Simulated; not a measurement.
An input for the program (InSe (R3m)):

```yaml
crystal:
  lattice:
    - [2.0, 1.1547005384, 8.3166666667]
    - [-2.0, 1.1547005384, 8.3166666667]
    - [0.0, -2.3094010768, 8.3166666667]
  atoms:
    - { symbol: In, position: [0.0, 0.0, 0.0] }
    - { symbol: In, position: [0.1122, 0.1122, 0.1122] }
    - { symbol: Se, position: [0.6155, 0.6155, 0.6155] }
    - { symbol: Se, position: [0.83, 0.83, 0.83] }
kpoints:
  mp_grid: { grid: [6, 6, 6] }
hamiltonian:
  xc: r2scan
scf:
  occupations: { method: fixed }
gw:
  n_empty_bands: 78
  ecut_chi: 110
  qp_bands: [v1, c1]
  qp_kpoints: []
  bse:
    transition_bands: [v2, c2]
    qp_source: scissors
    spin: singlet
    broadening: 0.1
    e_max: 4
    de: 0.05
    n_excitons: 8
    scissors: 0.484
```

```sh
dft run input.yaml --threads 3 --pin off --max-ram 92160MiB --backend cuda --events-out ev --progress --plain --runs-dir out --devices 1 --max-vram 13GiB
```

Q: How long will it take on 1 × NVIDIA H100 80GB HBM3 (shared by 6 runs) with 3 threads of AMD EPYC 7R13 (Zen 3), shared host, and how much memory?

It took 84 s; on shared hardware allow 42 s to 2.8 min. Peak host memory was 2.7 GiB. The sizes that set the cost: 2947 plane waves a state, 32 irreducible k points, 107 bands summed, 297 plane waves in the screening, 874 rows in the electron-hole matrix and 7 SCF cycles.

The kernel grows as the square of the matrix size, and full diagonalisation as its cube.

[Paths, hosts, dates, memory and timing lines, banners, echoed tables and standing remarks are left out of the program output.]

[Logs are printed without paths, hosts, clocks, repeated set-up lines and the standing remarks that a program may print on its own settings, such as how far it seeks lower states.]

[Runs of the session that timed out or met a known fault of the program may be left out.]

[Cells called generated may have been cut or substituted from an entry of the Crystallography Open Database or the Materials Project.]

[Hosts, paths, dates, database ids (printed as entryN), source tags and the programs' standing remarks are cut or masked in the printed files.]
